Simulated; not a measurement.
A geometry optimisation was started from the structure below. [Ga(Me)2(NH3)]+ (intended: bonds 2 C–Ga, 6 C–H, 1 Ga–N, 3 H–N), positions of C6 and N10 exchanged.

```xyz
13

Ga     0.0158     0.4888     0.1356
C      1.5493     1.1440    -1.0338
H      2.4296     0.5229    -0.8574
H      1.7857     2.1825    -0.7943
H      1.2586     1.0760    -2.0848
C     -0.0439    -1.7052    -0.4380
H     -2.1448    -0.2616     1.3919
H     -2.0827     1.5178     1.3043
H     -1.0931     0.6592     2.5017
N     -1.5000     0.6129     1.4883
H     -0.6670    -1.8763    -1.2303
H     -0.3802    -2.2950     0.3264
H      0.8726    -2.0661    -0.7097
```
Charge +1, spin multiplicity 1.

**Question.** Where does a relaxation with PBE0/def2-TZVP, restricted as run take it?

**Answer.** After 31 energy evaluations the energy has fallen by 2.21 eV and it is the intended molecule with like atoms exchanged. The end point (C1): minimum.

Final geometry:
```xyz
13

Ga     0.2728    -0.1526    -0.2159
C      1.3968     1.3312    -0.7278
H      2.2521     0.9844    -1.3076
H      1.7628     1.8577     0.1569
H      0.8306     2.0417    -1.3355
C     -0.1143    -2.0426    -0.2847
H     -2.0832     0.1063     1.0262
H     -1.5403     1.6087     0.6525
H     -0.9392     0.8209     1.9448
N     -1.2501     0.6900     0.9828
H     -1.0770    -2.2126    -0.7741
H     -0.1678    -2.4585     0.7244
H      0.6566    -2.5746    -0.8422
```

Bonds are judged by distance (1.2 times the sum of covalent radii, 1.32 for bridging hydrogen, 1.5 where pieces are held stiffly; atoms across a flat four-ring of two O, N, S or halogen bridges, and doubly bridged s-block atoms, are not joined).
